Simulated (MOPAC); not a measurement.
Input file for MOPAC: AM1 on CH2BNO2 (SMILES O=C=NBO), a point of a torsion scan.

```
AM1 1SCF PRECISE CHARGE=0 THREADS=1
CH2BNO2

O      2.72957949 1     0.34434698 1    -0.68230787 1
C      1.67544751 1     0.02363403 1    -0.33538855 1
N      0.64028895 1    -0.42795660 1     0.03694640 1
B     -0.73660372 1    -0.41039648 1     0.36523105 1
O     -1.46003823 1     0.65815400 1     0.00810782 1
H     -1.18022813 1    -1.38454060 1     0.85428558 1
H     -2.38933649 1     0.53295551 1    -0.17239767 1
```

It printed:

```
*******************************************************************************
 **                                                                           **
 **                              MOPAC v23.2.5                                **
 **                                                                           **
 *******************************************************************************
 ** MOPAC's Digital Object Identifier: https://doi.org/10.5281/zenodo.6511958 **
 **                                                                           **
 ** Please cite the open-source release paper for use of this MOPAC version:  **
 ** J. E. Moussa and J. J. P. Stewart (2026)                                  **
 ** MOPAC: An open-source semiempirical molecular orbital program             **
 ** J. Open Source Softw., 11(119), 8025, https://doi.org/10.21105/joss.08025 **
 *******************************************************************************

                              AM1 CALCULATION RESULTS

 *******************************************************************************
 *  AM1        - The AM1 Hamiltonian to be used
 *
 *
 *
 *                 CHARGE ON SYSTEM = 0
 *
 *
 *
 *  PRECISE    - TIGHTER CRITERIA TO BE USED
 *  1SCF       - DO 1 SCF AND THEN STOP
 *  THREADS=1  - MULTI-THREADING NOT USED
 *  T=         - A TIME OF 172800.0 SECONDS REQUESTED
 *  DUMP=N     - RESTART FILE WRITTEN EVERY 7200.0 SECONDS REQUESTED
 *******************************************************************************
AM1 1SCF PRECISE CHARGE=0 THREADS=1
 CH2BNO2

   ATOM   CHEMICAL          X               Y               Z
  NUMBER   SYMBOL      (ANGSTROMS)     (ANGSTROMS)     (ANGSTROMS)

     1       O          2.72957949  *   0.34434698  *  -0.68230787  *
     2       C          1.67544751  *   0.02363403  *  -0.33538855  *
     3       N          0.64028895  *  -0.42795660  *   0.03694640  *
     4       B         -0.73660372  *  -0.41039648  *   0.36523105  *
     5       O         -1.46003823  *   0.65815400  *   0.00810782  *
     6       H         -1.18022813  *  -1.38454060  *   0.85428558  *
     7       H         -2.38933649  *   0.53295551  *  -0.17239767  *



          CARTESIAN COORDINATES

    NO.       ATOM           X           Y           Z

     1         O          2.7296      0.3443     -0.6823
     2         C          1.6754      0.0236     -0.3354
     3         N          0.6403     -0.4280      0.0369
     4         B         -0.7366     -0.4104      0.3652
     5         O         -1.4600      0.6582      0.0081
     6         H         -1.1802     -1.3845      0.8543
     7         H         -2.3893      0.5330     -0.1724

  H: (AM1): M.J.S. DEWAR ET AL, J. AM. CHEM. SOC. 107 3902-3909 (1985)
  B: (AM1): M.J.S. DEWAR ET AL, ORGANOMETALLICS, 7, 513-521 (1988)
  C: (AM1): M.J.S. DEWAR ET AL, J. AM. CHEM. SOC. 107 3902-3909 (1985)
  N: (AM1): M.J.S. DEWAR ET AL, J. AM. CHEM. SOC. 107 3902-3909 (1985)
  O: (AM1): M.J.S. DEWAR ET AL, J. AM. CHEM. SOC. 107 3902-3909 (1985)

           Empirical Formula: C H2 N O2 B  =     7 atoms



      MOLECULAR POINT GROUP   :   C1


      RHF CALCULATION, NO. OF DOUBLY OCCUPIED LEVELS = 13


 -------------------------------------------------------------------------------
 AM1 1SCF PRECISE CHARGE=0 THREADS=1
 CH2BNO2



     1SCF WAS SPECIFIED, SO BFGS WAS NOT USED
     SCF FIELD WAS ACHIEVED


                              AM1 CALCULATION
                                                       MOPAC v23.2.5 Linux




          FINAL HEAT OF FORMATION =        -97.63287 KCAL/MOL =    -408.49592 KJ/MOL


          COSMO AREA              =        102.53 SQUARE ANGSTROMS
          COSMO VOLUME            =         83.23 CUBIC ANGSTROMS

          IONIZATION POTENTIAL    =         10.994068 EV
          HOMO LUMO ENERGIES (EV) =        -10.994  0.880
          NO. OF FILLED LEVELS    =         13
          MOLECULAR WEIGHT        =         70.8423         POINT GROUP:  C1

          MOLECULAR DIMENSIONS (Angstroms)

            Atom       Atom       Distance
            H     7    O     1     5.14771
            H     6    O     5     2.21233
            O     1    H     6     0.31210


          SCF CALCULATIONS        =          1





   ATOM   CHEMICAL          X               Y               Z
  NUMBER   SYMBOL      (ANGSTROMS)     (ANGSTROMS)     (ANGSTROMS)

     1       O          2.72957949  *   0.34434698  *  -0.68230787  *
     2       C          1.67544751  *   0.02363403  *  -0.33538855  *
     3       N          0.64028895  *  -0.42795660  *   0.03694640  *
     4       B         -0.73660372  *  -0.41039648  *   0.36523105  *
     5       O         -1.46003823  *   0.65815400  *   0.00810782  *
     6       H         -1.18022813  *  -1.38454060  *   0.85428558  *
     7       H         -2.38933649  *   0.53295551  *  -0.17239767  *

                             CARTESIAN COORDINATES

   1    O        2.729579490     0.344346980    -0.682307870
   2    C        1.675447510     0.023634030    -0.335388550
   3    N        0.640288950    -0.427956600     0.036946400
   4    B       -0.736603720    -0.410396480     0.365231050
   5    O       -1.460038230     0.658154000     0.008107820
   6    H       -1.180228130    -1.384540600     0.854285580
   7    H       -2.389336490     0.532955510    -0.172397670


           Empirical Formula: C H2 N O2 B  =     7 atoms



      MOLECULAR POINT GROUP   :   C1


                  EIGENVALUES
 -40.93997 -38.26355 -36.06020 -24.50121 -20.08019 -18.40808 -17.33085 -17.25217
 -16.64842 -14.37361 -12.54823 -11.27508 -10.99407   0.88041   1.31628   2.03738
   3.22111   3.61088   4.26881   6.27137   7.42415   8.07200


              NET ATOMIC CHARGES AND DIPOLE CONTRIBUTIONS

  ATOM NO.   TYPE          CHARGE      No. of ELECS.   s-Pop       p-Pop
    1          O          -0.215528        6.2155     1.89630     4.31922
    2          C           0.393422        3.6066     1.18737     2.41921
    3          N          -0.448609        5.4486     1.52151     3.92709
    4          B           0.340663        2.6593     1.13377     1.52557
    5          O          -0.361731        6.3617     1.81818     4.54355
    6          H           0.031654        0.9683     0.96835
    7          H           0.260130        0.7399     0.73987
 DIPOLE           X         Y         Z       TOTAL
 POINT-CHG.    -2.873    -0.749     0.491     3.009
 HYBRID        -0.279     0.117    -0.089     0.315
 SUM           -3.152    -0.632     0.402     3.240


          ATOMIC ORBITAL ELECTRON POPULATIONS

     Atom    s        px        py        pz
    1  O   1.89630   1.17119   1.57348   1.57456
    2  C   1.18737   0.87068   0.76393   0.78460
    3  N   1.52151   1.09995   1.38835   1.43880
    4  B   1.13377   0.56123   0.58941   0.37494
    5  O   1.81818   1.26331   1.49123   1.78901
    6  H   0.96835
    7  H   0.73987

 **********************
 *                    *
 * JOB ENDED NORMALLY *
 *                    *
 **********************




 == MOPAC DONE ==
```

The run finished.

Cost: around 0.020 core-seconds (rough).
